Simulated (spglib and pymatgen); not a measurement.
**CeCdIn: a form to analyse**

Given:

```
CeCdIn
1.0
    4.93525     0.00000     0.00000
   -2.46763     4.27405     0.00000
    0.00000     0.00000     7.85334
Ce Cd In
2 2 2
Direct
  0.00000   0.00000   0.26328
  0.00000   0.00000   0.73672
  0.66667   0.33333   0.47237
  0.33333   0.66667   0.52763
  0.33333   0.66667   0.94720
  0.66667   0.33333   0.05280
```

**Question.** Determine the space group and list the independent atoms.

**Answer.** Trigonal, point group -3m, Pearson symbol hP6; the primitive cell holds 6 atoms. Sites, in one of the equivalent choices of origin:

Space group P-3m1 (No. 164); a = b = 4.9353 Å, c = 7.8533 Å, α = β = 90.00°, γ = 120.00°

```json
[
 {"atom": "Ce", "site": "2c", "symmetry": "3m.", "x": "0.0000", "y": "0.0000", "z": "0.2633"},
 {"atom": "Cd", "site": "2d", "symmetry": "3m.", "x": "0.6667", "y": "0.3333", "z": "0.4724"},
 {"atom": "In", "site": "2d", "symmetry": "3m.", "x": "0.6667", "y": "0.3333", "z": "0.0528"}
]
```

The structure is the DFT-relaxed one (GGA, GGA+U or r2SCAN) of Materials Project entry mp-1227074. Analysis: spglib and pymatgen, 0.01 Å.
